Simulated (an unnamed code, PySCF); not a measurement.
Constitutional and geometric isomers with formula C2H2O2. Isolated molecules, 0 K electronic values unless said otherwise. One relaxed conformer stands for each flexible species; it need not be the lowest. Strings in code marks are SMILES.

Quantity: electronic energy of isomers of C2H2O2 relative to `O=CC=O` (O–C–C–O torsion 180°), in kcal/mol. The restricted reference of `O=CC=O` is unstable towards unrestricted orbitals.

Level 1: frozen-core CCSD(T)/cc-pVQZ // r2SCAN-D4/def2-TZVP (unnamed code)
Level 2: PBE-D3(BJ)/def2-TZVP // r2SCAN-D4/def2-TZVP (PySCF)
Level 3: SVWN5/6-31G* // r2SCAN-D4/def2-TZVP (PySCF)
Level 4: frozen-core MP2/6-31G* // r2SCAN-D4/def2-TZVP (PySCF)

```csv
species,level 2,level 3,level 4
`O=C=CO`,11.6,13.0,21.9
`O=C1CO1`,3.35,-2.34,8.08
```

What does level 1 give for each?


- `O=C=CO`: 15.2
- `O=C1CO1`: 9.45
